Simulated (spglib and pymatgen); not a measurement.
```yaml
crystal:
  lattice:
    - [9.75236, 0.00000, 0.00000]
    - [-4.87618, 8.44579, 0.00000]
    - [0.00000, 0.00000, 3.39775]
  atoms:
    - { symbol: Nb, position: [0.04129, 0.22370, 0.00000] }
    - { symbol: Nb, position: [0.18242, 0.95871, 0.00000] }
    - { symbol: Nb, position: [0.77630, 0.81758, 0.00000] }
    - { symbol: Nb, position: [0.28866, 0.44293, 0.50000] }
    - { symbol: Nb, position: [0.15428, 0.71134, 0.50000] }
    - { symbol: Nb, position: [0.55707, 0.84572, 0.50000] }
    - { symbol: Tl, position: [0.66667, 0.33333, 0.00000] }
    - { symbol: S, position: [0.31826, 0.27502, 0.00000] }
    - { symbol: S, position: [0.95677, 0.68174, 0.00000] }
    - { symbol: S, position: [0.72498, 0.04323, 0.00000] }
    - { symbol: S, position: [0.01076, 0.39192, 0.50000] }
    - { symbol: S, position: [0.38117, 0.98924, 0.50000] }
    - { symbol: S, position: [0.60808, 0.61883, 0.50000] }
    - { symbol: S, position: [0.33333, 0.66667, 0.00000] }
    - { symbol: S, position: [0.00000, 0.00000, 0.50000] }
```

Problem. Give the reciprocal lattice vectors (with 2π) and the volume of the Brillouin zone.

Solution. rows in 1/Å:
```
0.6443  0.3720  0.0000
0.0000  0.7439  0.0000
0.0000  0.0000  1.8492
```

Zone volume 0.8863 Å⁻³.

Problem. Reduce the Γ-centred 4×4×8 Monkhorst–Pack mesh by symmetry and time reversal: how many points are left?

Solution. 20 of 128.

The structure is the DFT-relaxed one (GGA, GGA+U or r2SCAN) of Materials Project entry mp-1220483. Analysis: spglib and pymatgen, 0.01 Å.
